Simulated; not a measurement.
# G0W0 on several functionals: BaSrYSbO6 (F-43m), part 2 of 2

One-shot GW is not self-consistent; how far does the start matter for BaSrYSbO6 (F-43m)?

G0W0 on several functionals, plane waves, PAW. Known limits of the many-body steps: not at the basis limit; no spin-orbit coupling.

So far. Step 2 (G0W0 on PBE): The gap on the mesh goes from 3.57 eV to 5.25 eV, a correction of +1.68 eV. Between the two edge states, bare exchange in place of the xc potential would open the gap by 10.05 eV, and correlation takes back 8.36 eV.

In doubt: masses and optical values from hybrid runs of this build are listed as unsure, which bears on the screening that GW takes from such a start.

### 3. G0W0 on HSE06

The same correction from a different start measures what one shot leaves open.

This step: G0W0 on HSE06, plane waves, PAW; PAW set soft_1.

The input, input.yaml:

```yaml
crystal:
  lattice:
    - [0.0, 4.23260211, 4.23260211]
    - [4.23260211, 0.0, 4.23260211]
    - [4.23260211, 4.23260211, 0.0]
  atoms:
    - { symbol: Ba, position: [0.25, 0.25, 0.25] }
    - { symbol: Sr, position: [0.75, 0.75, 0.75] }
    - { symbol: "Y", position: [0.5, 0.5, 0.5] }
    - { symbol: Sb, position: [0.0, 0.0, 0.0] }
    - { symbol: O, position: [0.76308336, 0.23691664, 0.23691664] }
    - { symbol: O, position: [0.23691664, 0.76308336, 0.76308336] }
    - { symbol: O, position: [0.76308336, 0.76308336, 0.23691664] }
    - { symbol: O, position: [0.23691664, 0.23691664, 0.76308336] }
    - { symbol: O, position: [0.23691664, 0.76308336, 0.23691664] }
    - { symbol: O, position: [0.76308336, 0.23691664, 0.76308336] }
kpoints:
  mp_grid: { grid: [4, 4, 4] }
hamiltonian:
  xc: hse06
  pseudopotentials: { kind: paw, paw: { folder: soft_1 } }
scf:
  occupations: { method: fixed }
gw:
  n_empty_bands: 831
  ecut_chi: 180.0
  qp_bands: [v3, c3]
  qp_kpoints: band_edges
  screening: { model: contour_deformation }
```

Command:

```sh
$ dft run input.yaml --threads 2 --pin off --max-ram 92160MiB --backend cuda --events-out ev --progress --plain --runs-dir out --devices 1 --max-vram 13GiB
```

Numbers of over 12 decimals in the logs are rounded to 6 here.

Output:

```text
GPUs: using 1 of 1 available (devices: 1).
[...]
davidson cushion auto → on  (no smearing: the cushion is to keep the highest requested band from converging to the state above it; pin scf.eigensolver.cushion to override)
[...]
GPU FFT provider: cuFFT
GPU libraries: cuBLAS 13.8.2, cuFFT 12.4.0, cuSOLVER 12.3.4
Crystal: 10 atoms, lattice volume = 151.653 Å³
Basis set: ecut = 420 eV, 2975 PW (Γ)
Bands: 51, of which v1, the nominal top of the filled ones, is band 41 counted from 1 (40 counted from 0)
Symmetry: 24 space group operations
[...]
k-points: 8 of 64 (time reversal used)
[...]
GPU buffer pool allocated for 91125 grid points (all kernels)
[...]
SCF iter   1: F=—  HF=-23245.956793 eV  |F-HF|=—  |Δ(HF+E_count)|=         —  Δρ=5.76e-2  dr2=1.04e1  ethr=1.00e-1  ⟨swp⟩=7.0  Hψ=1375  notcnv=0
[...]
SCF iter   6: F=-23243.354908 eV  HF=-23243.354988 eV  |F-HF|=8.07e-5  |Δ(HF+E_count)|=   1.62e-3  Δρ=2.94e-4  dr2=2.06e-4  ethr=3.58e-6  ⟨swp⟩=4.8  Hψ=1269  notcnv=0
SCF 1 stopped early in 6 iterations: F = -23243.354908 eV  dr2 = 2.06e-4
[...]
GPU FFT provider: cuFFT
GPU libraries: cuBLAS 13.8.2, cuFFT 12.4.0, cuSOLVER 12.3.4
[...]
GPU buffer pool allocated for 91125 grid points (all kernels)
[...]
Frozen-core exchange: fock
[...]
Internal energy: -23256.465783 eV  (E = F + TS)
E sigma→0 (E₀):  -23256.465783 eV
Fermi energy:    7.706002 eV
[...]
--- Band table (eV; the first three rows and the last of 8) ---
  k-point 0: bands = [... 37 lower, 7.0492, 7.7060, 7.7060, 7.7060, 12.9150, 14.1200, 14.1200, 14.7221, ... 1 higher]
  k-point 1: bands = [... 37 lower, 7.0493, 7.4258, 7.4258, 7.5535, 13.7648, 14.6213, 14.6213, 14.8424, ... 1 higher]
  k-point 2: bands = [... 37 lower, 6.9857, 7.2805, 7.2805, 7.3108, 14.7683, 15.0687, 15.0687, 15.0798, ... 1 higher]
  k-point 7: bands = [... 37 lower, 6.4796, 6.6271, 7.2163, 7.3086, 13.9158, 15.7394, 15.7994, 15.8975, ... 1 higher]
  guard bands above this table: 5 of the run's 51 bands. The solve was not asked for them (output.publish_guard_bands: true or output.eigenvalues: true publishes all)
[...]
0    39      7.7060   -25.9354     4.0304   -21.6888  0.7853     7.4893     7.4898  root
     0    40      7.7060   -25.9354     4.0304   -21.6888  0.7853     7.4893     7.4898  root
     0    41      7.7060   -25.9354     4.0304   -21.6888  0.7853     7.4893     7.4898  root
     0    42     12.9150   -11.5104    -3.7552   -15.8534  0.8459    13.5044    13.5027  root
     0    43     14.1200    -5.7812    -3.8883   -10.1601  0.8644    14.6120    14.6106  root
     0    44     14.1200    -5.7812    -3.8883   -10.1601  0.8644    14.6120    14.6106  root
     1    39      7.4258   -25.4806     3.9959   -21.2338  0.7857     7.1743     7.1749  root
     1    40      7.4258   -25.4806     3.9959   -21.2338  0.7857     7.1743     7.1749  root
[...]
7    41      7.3086   -25.3751     3.9862   -21.1218  0.7857     7.0409     7.0416  root
     7    42     13.9158   -15.0681    -3.9686   -19.8931  0.8288    14.7762    14.7722  root
     7    43     15.7394    -9.0763    -4.5514   -14.3523  0.8366    16.4680    16.4640  root
     7    44     15.7994    -9.2694    -4.4973   -14.4780  0.8351    16.5146    16.5108  root
[key lines of the parts left out:]
Free energy (F): -23256.465783 eV
```

It took 2.3 min on 1 × NVIDIA H100 80GB HBM3 (shared by 6 runs) with 2 threads of AMD EPYC 7R13 (Zen 3), shared host; peak memory 2.9 GiB; 3.1 min of CPU time.

Numbers from this step:

| Item | Value |
| --- | --- |
| bands summed | 872 |
| RPA ε∞ on this mesh (eigenvalues) | 3.234, 3.234, 3.234 |
| plane waves in the screening matrix | 869 |
| q-points in the mesh | 64 |
| G0W0 gap on the mesh | 6.013 eV |
| k of the valence top | 0, 0, 0 |
| k of the conduction bottom | 0, 0, 0 |
| starting gap on the mesh | 5.209 eV |
| Z at the valence top | 0.7853 |
| Z at the conduction bottom | 0.8459 |
| least direct G0W0 gap on the computed points | 6.013 eV |

Against the run with 4×4×4 mesh, 831 empty bands, screening to 180 eV, PAW set soft_1 files on PBE, the gap moves by +0.76 eV, while the start moved by +1.64 eV.

### 4. G0W0 on PBE0

This step: G0W0 on PBE0, plane waves, PAW; PAW set soft_1.

Edit input.yaml of step 3 so:

```diff
@@ -19,3 +19,3 @@
 hamiltonian:
-  xc: hse06
+  xc: pbe0
   pseudopotentials: { kind: paw, paw: { folder: soft_1 } }
```

Output:

```text
GPUs: using 1 of 1 available (devices: 1).
[...]
GPU FFT provider: cuFFT
GPU libraries: cuBLAS 13.8.2, cuFFT 12.4.0, cuSOLVER 12.3.4
Crystal: 10 atoms, lattice volume = 151.653 Å³
Basis set: ecut = 420 eV, 2975 PW (Γ)
Bands: 51, of which v1, the nominal top of the filled ones, is band 41 counted from 1 (40 counted from 0)
Symmetry: 24 space group operations
[...]
k-points: 8 of 64 (time reversal used)
[...]
1    39      7.0265   -25.4878     3.8542   -21.6453  0.7965     7.0382     7.0382  root
     1    40      7.0265   -25.4878     3.8542   -21.6453  0.7965     7.0382     7.0382  root
[...]
7    41      6.9071   -25.3791     3.8430   -21.5326  0.7966     6.9036     6.9036  root
     7    42     14.2911   -15.0499    -3.8822   -19.5043  0.8376    14.8648    14.8632  root
     7    43     16.1192    -9.0402    -4.4281   -13.9288  0.8457    16.5811    16.5797  root
     7    44     16.1790    -9.2300    -4.3747   -14.0514  0.8444    16.6271    16.6258  root
[key lines of the parts left out:]
Free energy (F): -23254.788139 eV
Fermi energy:    7.310243 eV
```

The job ended after 2.1 min (1 × NVIDIA H100 80GB HBM3 (shared by 6 runs) with 2 threads; peak memory 2.9 GiB; 2.8 min of CPU time).

This step gave:

| Quantity | Value |
| --- | --- |
| bands summed | 872 |
| RPA ε∞ on this mesh (eigenvalues) | 3.090, 3.090, 3.090 |
| plane waves in the screening matrix | 869 |
| G0W0 gap on the mesh | 6.229 eV |
| k of the valence top | 0, 0, 0 |
| k of the conduction bottom | 0, 0, 0 |
| starting gap on the mesh | 5.945 eV |
| least direct G0W0 gap on the computed points | 6.229 eV |

Against the run with 4×4×4 mesh, 831 empty bands, screening to 180 eV, PAW set soft_1 files on HSE06, the gap moves by +0.22 eV, while the start moved by +0.74 eV.

### 5. The starts together

All on the 4×4×4 mesh with 831 empty bands and screening to 180 eV. Times are wall times on 1 × NVIDIA H100 80GB HBM3 (shared by 6 runs) with 2 threads of AMD EPYC 7R13 (Zen 3), shared host, good to a factor of about two.

```csv
start,starting gap (eV),shift (eV),G0W0 gap (eV),RPA ε∞ (harmonic mean),"Z (valence, conduction)",time
PBE,3.57,+1.68,5.25,3.94,"0.75, 0.82",79 s
HSE06,5.21,+0.80,6.01,3.23,"0.79, 0.85",2.3 min
PBE0,5.94,+0.28,6.23,3.09,"0.80, 0.85",2.1 min
```

The parts of the quasiparticle energy at the two band edges (eV; QP = start + Σx + Σc − Vxc):

```csv
run,edge,start,Σx,Σc,Vxc,Z,QP
PBE,valence top,8.83,-25.91,4.50,-20.52,0.75,7.93
PBE,conduction bottom,12.39,-12.33,-3.86,-16.98,0.82,13.18
HSE06,valence top,7.71,-25.94,4.03,-21.69,0.79,7.49
HSE06,conduction bottom,12.91,-11.51,-3.76,-15.85,0.85,13.50
PBE0,valence top,7.31,-25.94,3.89,-22.09,0.80,7.35
PBE0,conduction bottom,13.26,-11.45,-3.67,-15.45,0.85,13.58
```

For a hybrid start, Vxc holds its share of exact exchange.

### 6. Outcome

```json
{
  "G0W0@PBE": "5.25 eV (start 3.57 eV)",
  "G0W0@HSE06": "6.01 eV (start 5.21 eV)",
  "G0W0@PBE0": "6.23 eV (start 5.94 eV)",
  "known limits": "not at the basis limit; no spin-orbit coupling"
}
```

**Reading.** The starting gaps span 2.38 eV and the G0W0 gaps 0.98 eV. Between PBE and PBE0, 0.98 eV of the 2.38 eV survives, 41 %. PBE0 screens less than PBE (ε∞ 3.09 against 3.94). Of the 0.98 eV by which its G0W0 gap is higher, the correlation part gives +0.80 eV, and exchange with the one-particle terms, which follow the orbitals, +0.18 eV. The smallest correction, +0.28 eV, is on PBE0, the start nearest to reproducing itself. Bands and cutoff are finite, so the gap is not at the basis limit. The miss can reach some tenths of an eV and take either sign; the mesh is an error of its own. The many-body steps are scalar-relativistic: spin-orbit coupling is not in them.

[Paths, hosts, dates, memory and timing lines, banners, echoed tables and standing remarks are left out of the program output.]

[Logs are printed without paths, hosts, clocks, repeated set-up lines and the standing remarks that a program may print on its own settings, such as how far it seeks lower states.]

[Runs of the session that timed out or met a known fault of the program may be left out.]

[Cells called generated may have been cut or substituted from an entry of the Crystallography Open Database or the Materials Project.]

[Hosts, paths, dates, database ids (printed as entryN), source tags and the programs' standing remarks are cut or masked in the printed files.]
